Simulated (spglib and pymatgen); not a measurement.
Simulated powder pattern, Co Kα, λ = 1.79026 Å (kinematic, ideal powder, no thermal factors, no anomalous dispersion; the 14 strongest lines at most, above 1 %, up to 2θ = 90°):

| 2θ (°) | I/Imax (%) |
|---|---|
| 30.48 | 90 |
| 30.71 | 96 |
| 30.96 | 100 |
| 32.32 | 88 |
| 35.95 | 98 |
| 42.23 | 26 |
| 43.20 | 32 |
| 45.36 | 86 |
| 51.98 | 36 |
| 54.30 | 34 |
| 61.60 | 29 |
| 61.74 | 29 |
| 63.83 | 26 |
| 85.58 | 34 |

Q: Which structure gives this pattern?
(A) La4S3N2, Pnnm (No. 58), a = 6.7065 Å, b = 15.6535 Å, c = 4.0853 Å, α = β = γ = 90.00°
(B) La(TmS2)3, P2₁/m (No. 11), a = 10.9952 Å, b = 3.9644 Å, c = 11.2478 Å, α = γ = 90.00°, β = 108.95°
(C) Nd3S3N, Pnma (No. 62), a = 12.2788 Å, b = 4.0236 Å, c = 13.1621 Å, α = β = γ = 90.00°
(D) Ce3S3N, Pnma (No. 62), a = 12.1029 Å, b = 4.0842 Å, c = 13.0352 Å, α = β = γ = 90.00°

A: A, La4S3N2, Pnnm (No. 58), a = 6.7065 Å, b = 15.6535 Å, c = 4.0853 Å, α = β = γ = 90.00°

Other candidates: Ce3S3N, DFT-relaxed, Materials Project mp-543033; Nd3S3N, DFT-relaxed, Materials Project mp-554001; La(TmS2)3, DFT-relaxed, Materials Project mp-1106294.

Coordinates from mp-556958 of the Materials Project (computed, not measured). Worked out with spglib and pymatgen to 0.01 Å.
